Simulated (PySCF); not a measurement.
Gas-phase reaction: 2 SiCl₃F + 6 F ⇌ 2 SiF₄ + 3 Cl₂

Computed with PySCF (xtb for GFN2) and rigid-rotor harmonic-oscillator thermochemistry at 1 bar. † marks an energy on the PBE0/def2-TZVP geometry and frequencies; other levels use their own. CCSD(T) freezes the core. 6-31G* has spherical d functions here. Open shells (unrestricted): F (multiplicity 2); the rest are closed-shell singlets. GFN2 has no spin-polarisation term. Spin-orbit splitting is ignored; it lowers the true energy and changes the entropy of F. B3LYP is the form with VWN-RPA correlation. CCSD(T) isn't extrapolated to the basis-set limit.

```csv
level,"ΔH°(298 K), kJ"
B3LYP/6-31G*,(withheld)
BLYP/def2-TZVP†,-1955
CCSD(T)/def2-TZVPP†,(withheld)
GFN2-xTB,-1930
PBE/def2-TZVP†,-1955
r2SCAN/def2-TZVP†,-1843
ωB97M-V/def2-TZVP†,(withheld)
ωB97X-V/def2-TZVP†,(withheld)
```

Task: Some entries are withheld; supply them.

Result: 
- B3LYP/6-31G*, ΔH°(298 K), kJ: -1823
- CCSD(T)/def2-TZVPP†, ΔH°(298 K), kJ: -1822
- ωB97M-V/def2-TZVP†, ΔH°(298 K), kJ: -1849
- ωB97X-V/def2-TZVP†, ΔH°(298 K), kJ: -1829
